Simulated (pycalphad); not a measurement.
All values are pycalphad results on the COST 507 light-alloy database (1999) (1 atm), not direct measurements. The database dates from 1999; later assessments differ in places, in temperatures and in the compounds included. Phase fractions are per mole of atoms. Kinetics are ignored, which matters at the lower temperatures.

Question: Give the equilibrium state of Cr-0.9Zn (at.%) at 137 °C.

Answer: bcc, fraction 0.990, with <0.01 Zn at.%; CRZN13, fraction 0.010, with 92.9 Zn at.%.

Question: Give the equilibrium state of Cr-0.9Zn (at.%) at 817 °C.

Answer: 
```
T = 1090.00 K, P = 101325 Pa, N = 1 mol of atoms
G = -42095 J/mol, H = 22392 J/mol, S = 59.16 J/(mol K)  (SER reference)
chemical potentials (J/mol): Cr -41869, Zn -66985
phase             fraction      x(Cr)      x(Zn)
BCC_A2              0.9907     1.0000   3.95e-05
LIQUID              0.0093     0.0350     0.9650
```

Database names, with the compositions (at.%) that they take in these runs: CRZN13: Zn 93 Cr 7. BCC_A2 is bcc.
